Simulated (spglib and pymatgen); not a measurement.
## GaIr in Pm-3m

```cif
data_GaIr
_chemical_formula_sum 'Ga1 Ir1'
_space_group_name_H-M_alt 'Pm-3m'
_space_group_IT_number 221
_space_group_name_Hall '-P 4 2 3'
_cell_length_a 3.02850
_cell_length_b 3.02850
_cell_length_c 3.02850
_cell_angle_alpha 90.000
_cell_angle_beta 90.000
_cell_angle_gamma 90.000
loop_
_atom_site_label
_atom_site_type_symbol
_atom_site_symmetry_multiplicity
_atom_site_Wyckoff_symbol
_atom_site_fract_x
_atom_site_fract_y
_atom_site_fract_z
_atom_site_occupancy
Ga1 Ga 1 a 0.00000 0.00000 0.00000 1
Ir1 Ir 1 b 0.50000 0.50000 0.50000 1
```

Do the factor-group analysis of the Γ-point phonons.

Point group m-3m, 2 atoms in the primitive cell, 6 modes. Γ = 2T1u. Acoustic: T1u. IR active: T1u. Raman active: none. Silent: none. (Labels as in phonopy's character tables, standard setting.)

State what symmetry allows for the dielectric, piezoelectric and elastic tensors.


| Quantity | Value |
|---|---|
| Point group | m-3m |
| Centre of inversion | yes |
| Chiral (Sohncke) group | no |
| Spontaneous polarisation | forbidden |
| Dielectric tensor | 1 independent; non-zero ε11, ε22, ε33 |
| Piezoelectric tensor | all zero |
| Elastic tensor | 3 independent; non-zero C11, C12, C13, C22, C23, C33, C44, C55, C66 |

(Cartesian frame: a along x, b in the xy plane; Voigt indices.)

Coordinates from mp-11388 of the Materials Project (computed, not measured). Analysis: spglib and pymatgen, 0.01 Å.
